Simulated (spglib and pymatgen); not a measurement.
## Tb₂InNi₂ structure problem

```yaml
crystal:
  lattice:
    - [7.33889, 0.00000, 0.00000]
    - [0.00000, 7.33889, 0.00000]
    - [0.00000, 0.00000, 3.59996]
  atoms:
    - { symbol: Tb, position: [0.17525, 0.67525, 0.50000] }
    - { symbol: Tb, position: [0.82475, 0.32475, 0.50000] }
    - { symbol: Tb, position: [0.32475, 0.17525, 0.50000] }
    - { symbol: Tb, position: [0.67525, 0.82475, 0.50000] }
    - { symbol: In, position: [0.50000, 0.50000, 0.00000] }
    - { symbol: In, position: [0.00000, 0.00000, 0.00000] }
    - { symbol: Ni, position: [0.38177, 0.88177, 0.00000] }
    - { symbol: Ni, position: [0.61823, 0.11823, 0.00000] }
    - { symbol: Ni, position: [0.11823, 0.38177, 0.00000] }
    - { symbol: Ni, position: [0.88177, 0.61823, 0.00000] }
```

Q: Convert this structure to an XYZ file.

A: 
```xyz
10
Lattice="7.3389 0.0000 0.0000 0.0000 7.3389 0.0000 0.0000 0.0000 3.6000" Properties=species:S:1:pos:R:3 pbc="T T T"
Tb     1.2861     4.9556     1.8000
Tb     6.0527     2.3833     1.8000
Tb     2.3833     1.2861     1.8000
Tb     4.9556     6.0527     1.8000
In     3.6694     3.6694     0.0000
In     0.0000     0.0000     0.0000
Ni     2.8018     6.4712     0.0000
Ni     4.5371     0.8677     0.0000
Ni     0.8677     2.8018     0.0000
Ni     6.4712     4.5371     0.0000
```

The structure is the DFT-relaxed one (GGA, GGA+U or r2SCAN) of Materials Project entry mp-1078718. Worked out with spglib and pymatgen to 0.01 Å.
